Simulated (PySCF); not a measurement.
Gas-phase reaction: B2O3 + 3 H2O → 2 B(OH)3

Energies from PySCF, thermal terms from the rigid-rotor harmonic-oscillator model, ideal gas at 1 bar. † marks an energy on the PBE0/def2-TZVP geometry and frequencies; other levels use their own. CCSD(T) freezes the core. 6-31G* has spherical d functions here. All species are closed-shell singlets. B3LYP is the form with VWN-RPA correlation. CCSD(T) isn't extrapolated to the basis-set limit; its ΔH°(298 K) is -473.2 kJ in def2-SVP and -457.7 kJ in def2-TZVPP. The harmonic model lacks anharmonicity and excited electronic states, which grow with temperature; levels with a mode under 35 cm⁻¹ are left out. Internal rotation in B(OH)3 is treated as a harmonic vibration of one conformer, which makes the entropy rough. Soft modes under 120 cm⁻¹ make the harmonic entropy rough for B2O3. Warning, point group unlike the PBE0 one: B2O3 (PBE/def2-SVP).

```tsv
level	ΔE electronic, kJ	ΔH°(298 K), kJ	ΔS°(298 K), J/K	ΔG°(1000 K), kJ
B3LYP/def2-TZVP†	-461	-438	-311	-128
CCSD(T)/def2-SVP†	-496	-473	-311	-164
CCSD(T)/def2-TZVPP†	-481	-458	-311	-148
HF/6-31G*	-516	-492	-313	-178
PBE/def2-SVP	-524	-502	-314	-188
PBE0/def2-QZVP†	-491	-467	-311	-158
LDA/def2-TZVP†	-566	-543	-311	-234
ωB97M-V/def2-TZVP†	-497	-474	-311	-164
ωB97X-V/def2-TZVP†	-505	-482	-311	-172
```
ΔH° is lowest at LDA/def2-TZVP† and highest at B3LYP/def2-TZVP†. No reference value is set beside these.
